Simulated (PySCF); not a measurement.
Gas-phase reaction: Ge₃H₈ + 4 GeHF₃ = 4 GeF₃ + 3 GeH₄

Computed with PySCF and rigid-rotor harmonic-oscillator thermochemistry at 1 bar. † marks an energy on the PBE0/def2-TZVP geometry and frequencies; other levels use their own. MP2 and CCSD(T) freeze the core. 6-31G* has spherical d functions here. Open shells (unrestricted): GeF₃ (multiplicity 2); the rest are closed-shell singlets. Ge: all electrons, no relativistic terms. GeHF₃, GeF₃: computed as isolated molecules; such fragments, hydroxides, amides, oligomers or adducts are transient or little studied in the gas. MP2 isn't extrapolated to the basis-set limit; its ΔH°(298 K) is 642.1 kJ in def2-SVP and 664.5 kJ in def2-TZVPP. CCSD(T) isn't extrapolated to the basis-set limit. The harmonic model lacks anharmonicity and excited electronic states, which grow with temperature; levels with a mode under 35 cm⁻¹ are left out. Internal rotation in Ge₃H₈ is treated as a harmonic vibration of one conformer, which makes the entropy rough.

```
level               ΔE electronic, kJ  ΔH°(298 K), kJ  ΔS°(298 K), J/K  ΔG°(800 K), kJ
------------------  -----------------  --------------  ---------------  --------------
BLYP/def2-TZVP†                   506             491              286             268
CCSD(T)/def2-SVP†                 649             634              286             412
HF/6-31G*                         527             509              288             285
M06-2X/def2-TZVP†                 624             609              286             387
MP2/def2-SVP†                     657             642              286             420
PBE/def2-TZVP†                    558             543              286             321
r2SCAN/def2-TZVP†                 590             575              286             353
LDA/def2-TZVP†                    664             648              286             426
ωB97X-V/def2-TZVP†                648             632              286             410
```
ΔH° is lowest at BLYP/def2-TZVP† and highest at LDA/def2-TZVP†. No reference value is set beside these.
